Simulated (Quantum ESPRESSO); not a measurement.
How field gradients follow strain in KNaICl (P4/mmm)

```yaml
crystal:
  lattice:
    - [4.51040, 0.00000, 0.00000]
    - [0.00000, 4.51040, 0.00000]
    - [0.00000, 0.00000, 6.81906]
  atoms:
    - { symbol: K, position: [0.50000, 0.50000, 0.50000] }
    - { symbol: Na, position: [0.00000, 0.00000, 0.00000] }
    - { symbol: I, position: [0.50000, 0.50000, 0.00000] }
    - { symbol: Cl, position: [0.00000, 0.00000, 0.50000] }
```
The cell was made here from a computed Materials Project entry: atoms relaxed in the unchanged cell (PBE without dispersion, pw.x of a modified build of Quantum ESPRESSO, symmetry kept). The parent is KNaICl in P4/mmm; whether this form has been observed was not checked. Stability against distortions was not tested.

The last row's change in full: strained by +2 % along the unique axis and by -1 % across it, atoms relaxed (PBE, pw.x of Quantum ESPRESSO); the other rows go along the same path.

Method: field gradients by the PAW reconstruction of the field gradient on a scalar-relativistic PBE ground state (Quantum ESPRESSO, JTH datasets), 30 Ha, k-mesh 5×5×4 through Γ. Values are those of the named site's first atom. Cores are frozen. Against all-electron runs on small test molecules, this scheme's |Vzz| missed by +10 % on K, −3 to −9 % on Cl. Na, I had no test against all-electron runs. Spin–orbit coupling is left out, a limit on I. Static lattice: thermal averaging is not included.

Unchanged cell: Vzz K (a.u.) = 0.064, Vzz Na (a.u.) = 0.060, Vzz I (a.u.) = -0.855, Vzz Cl (a.u.) = 0.162.

### Question
How do these values move along the path (axial strain (%): -2, -1, +1, +2)?

### Answer
```
axial strain (%)  Vzz K (a.u.)  Vzz Na (a.u.)  Vzz I (a.u.)  Vzz Cl (a.u.)
----------------  ------------  -------------  ------------  -------------
-2                       0.009          0.044        -0.951          0.175
-1                       0.037          0.052        -0.902          0.168
0                        0.064          0.060        -0.855          0.162
+1                       0.091          0.067        -0.812          0.157
+2                       0.116          0.074        -0.771          0.151
```

As single numbers, gradients under 0.02 a.u. lie near what cutoff and mesh leave (some 0.003 a.u. in our sweeps); these rows share cutoff and mesh counts, so their differences are steadier.
